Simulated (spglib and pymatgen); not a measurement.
An unreduced description of a crystal follows.

```cif
data_Pt2Ti2
_chemical_formula_sum 'Pt2 Ti2'
_space_group_name_H-M_alt 'P 1'
_space_group_IT_number 1
_cell_length_a 4.60029
_cell_length_b 5.58465
_cell_length_c 5.36893
_cell_angle_alpha 104.807
_cell_angle_beta 31.037
_cell_angle_gamma 90.000
loop_
_space_group_symop_operation_xyz
  'x, y, z'
loop_
_atom_site_label
_atom_site_type_symbol
_atom_site_fract_x
_atom_site_fract_y
_atom_site_fract_z
_atom_site_occupancy
Pt1 Pt 0.73617 0.87370 0.80621 1
Pt2 Pt 0.86055 0.24932 0.18183 1
Ti1 Ti 0.84958 0.76029 0.19280 1
Ti2 Ti 0.74714 0.36273 0.79524 1
```

Task: Find the space group, the conventional cell and the occupied Wyckoff positions.

Result: Orthorhombic, point group mmm, Pearson symbol oP4; the primitive cell holds 4 atoms. Sites, in one of the equivalent choices of origin:

Space group Pmma (No. 51); a = 4.6003 Å, b = 2.7682 Å, c = 4.8503 Å, α = β = γ = 90.00°

| atom | site | symmetry | x | y | z |
|---|---|---|---|---|---|
| Ti | 2f | mm2 | 0.2500 | 0.5000 | 0.6988 |
| Pt | 2e | mm2 | 0.2500 | 0.0000 | 0.1878 |

The structure is the DFT-relaxed one (GGA, GGA+U or r2SCAN) of Materials Project entry mp-998949. (spglib and pymatgen; tolerance 0.01 Å.)
